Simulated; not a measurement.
Dissociation curve of CH5N, SMILES CN. The C1–H7 bond (C1 also carries H, H, N; H7 carries nothing else) is stretched with both fragments frozen at the PBE0/def2-TZVP optimised geometry.

- RKS-PBE = unnamed code with restricted PBE/cc-pVTZ
- UKS-PBE = unrestricted PBE/cc-pVTZ
- RKS-PBE0 = restricted PBE0/cc-pVTZ
- MRCISD+Q = unnamed code with FIC MRCISD+Q on CASSCF(2,2)/cc-pVTZ, frozen core

Energies relative to the lowest point of each curve near equilibrium, in kJ/mol; the last columns give the difference from MRCISD+Q:

| R / Å | RKS-PBE | UKS-PBE | RKS-PBE0 | MRCISD+Q | RKS-PBE − MRCISD+Q | UKS-PBE − MRCISD+Q | RKS-PBE0 − MRCISD+Q |
|---|---|---|---|---|---|---|---|
| 0.84 | 175.5 | 175.5 | 171.1 | 170.3 | 5.2 | 5.2 | 0.9 |
| 0.88 | 114.4 | 114.4 | 110.5 | 109.7 | 4.7 | 4.7 | 0.8 |
| 0.93 | 60.9 | 60.9 | 57.7 | 57.1 | 3.9 | 3.9 | 0.7 |
| 0.97 | 32.6 | 32.6 | 30.1 | 29.5 | 3.0 | 3.0 | 0.5 |
| 1.04 | 5.8 | 5.8 | 4.7 | 4.5 | 1.3 | 1.3 | 0.2 |
| 1.08 | 0.5 | 0.5 | 0.2 | 0.2 | 0.3 | 0.3 | 0.0 |
| 1.09 | 0.0 | 0.0 | 0.0 | 0.0 | 0.0 | 0.0 | 0.0 |
| 1.14 | 2.1 | 2.1 | 3.4 | 3.5 | -1.4 | -1.4 | -0.2 |
| 1.19 | 10.2 | 10.2 | 12.8 | 13.0 | -2.8 | -2.8 | -0.2 |
| 1.25 | 25.5 | 25.5 | 29.8 | 30.1 | -4.5 | -4.5 | -0.2 |
| 1.35 | 59.9 | 59.9 | 67.3 | 67.1 | -7.2 | -7.2 | 0.2 |
| 1.48 | 112.3 | 112.3 | 124.1 | 122.5 | -10.3 | -10.3 | 1.5 |
| 1.63 | 174.6 | 174.6 | 191.9 | 187.3 | -12.7 | -12.7 | 4.6 |
| 1.83 | 252.1 | 252.1 | 277.0 | 265.2 | -13.2 | -13.2 | 11.8 |
| 1.99 | 306.4 | 306.4 | 337.6 | 317.3 | -10.8 | -10.8 | 20.3 |
| 2.16 | 356.3 | 356.3 | 394.0 | 361.8 | -5.5 | -5.5 | 32.2 |
| 2.37 | 407.4 | 401.2 | 452.9 | 402.2 | 5.1 | -1.1 | 50.6 |
| 2.69 | 466.5 | 433.7 | 522.9 | 439.1 | 27.4 | -5.4 | 83.8 |
| 2.93 | 499.1 | 444.3 | 562.8 | 453.4 | 45.7 | -9.0 | 109.4 |
| 3.31 | 535.7 | 451.2 | 609.4 | 463.7 | 71.9 | -12.5 | 145.7 |
| 3.85 | 566.5 | 454.0 | 651.6 | 468.1 | 98.4 | -14.1 | 183.5 |

RKS-PBE is furthest from MRCISD+Q at 3.85 (98.4 kJ/mol, above); its mean absolute difference over the points is 16.0 kJ/mol.

UKS-PBE is furthest from MRCISD+Q at 3.85 (-14.1 kJ/mol, below); its mean absolute difference over the points is 6.1 kJ/mol.

RKS-PBE0 is furthest from MRCISD+Q at 3.85 (183.5 kJ/mol, above); its mean absolute difference over the points is 30.8 kJ/mol.

The restricted form behind RKS-PBE, RKS-PBE0 keeps the bonding electrons paired and can't separate into open-shell fragments. The unrestricted determinant behind UKS-PBE is spin-contaminated at 2.37 to 3.85 Å (<S²> up to 1.0, against 0.00 for a pure singlet).
